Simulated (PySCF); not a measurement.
Gas-phase reaction: C₂F₆ = 2 CF₃

Method: PySCF energies plus ideal-gas RRHO corrections (1 bar). † marks an energy on the PBE0/def2-TZVP geometry and frequencies; other levels use their own. MP2 and CCSD(T) freeze the core. 6-31G* has spherical d functions here. Open shells (unrestricted): CF₃ (multiplicity 2); the rest are closed-shell singlets. MP2 isn't extrapolated to the basis-set limit. CCSD(T) isn't extrapolated to the basis-set limit.

```json
[
 {"level": "CCSD(T)/def2-SVP†", "ΔH°(298 K), kJ": "405"},
 {"level": "HF/6-31G*", "ΔH°(298 K), kJ": "312"},
 {"level": "MP2/def2-SVP†", "ΔH°(298 K), kJ": "411"},
 {"level": "MP2/def2-TZVPP†", "ΔH°(298 K), kJ": "___"},
 {"level": "PBE0/def2-QZVP†", "ΔH°(298 K), kJ": "___"},
 {"level": "PBE0/def2-TZVP", "ΔH°(298 K), kJ": "___"}
]
```

Question: Complete the blanks.

Answer: 
- MP2/def2-TZVPP†, ΔH°(298 K), kJ: 412
- PBE0/def2-QZVP†, ΔH°(298 K), kJ: 375
- PBE0/def2-TZVP, ΔH°(298 K), kJ: 377
